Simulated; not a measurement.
One thermal frame of composition Li3Si, cell Li48Si16, brought to this temperature after a much hotter stage, held near 10 GPa [in the run: it was liquid; mean temperature 1254 K (target 1250 K); density 1.54 g/cm³, volume -22 % from the start cell's; mean pressure 10.6 GPa against a target of 10], 1250 K, computed (plane waves, PAW) at several levels on the same positions and k-sampling (one point, (1/4, 1/4, 1/4)); no spin polarisation or spin-orbit coupling.

The frame comes from MD with PBE. The base level is PBE (cutoff 420 eV), whose static pressure on this k-sampling is 8.8 GPa. On the run's last frame a denser k-mesh moved the forces by 0.045 eV/Å rms, the static pressure by 0.00 GPa and the free energy by 1 meV/atom, which is about how far such values are converged. That check is the base level's. Differences between levels on one k-sampling err less than the absolute values. Cutoffs of the other levels: 500 eV for r2SCAN, the files' default (420 eV for most) otherwise. Volume per atom 13.22 Å³.

| level | static pressure less the base's (GPa) | rms force change from the base (eV/Å) | cost |
|---|---|---|---|
| PBE | 0 | 0 | (base) |
| r2SCAN | +0.3 | 0.04 | very roughly 2.7 core-minutes |

The program is a code for electronic structure.
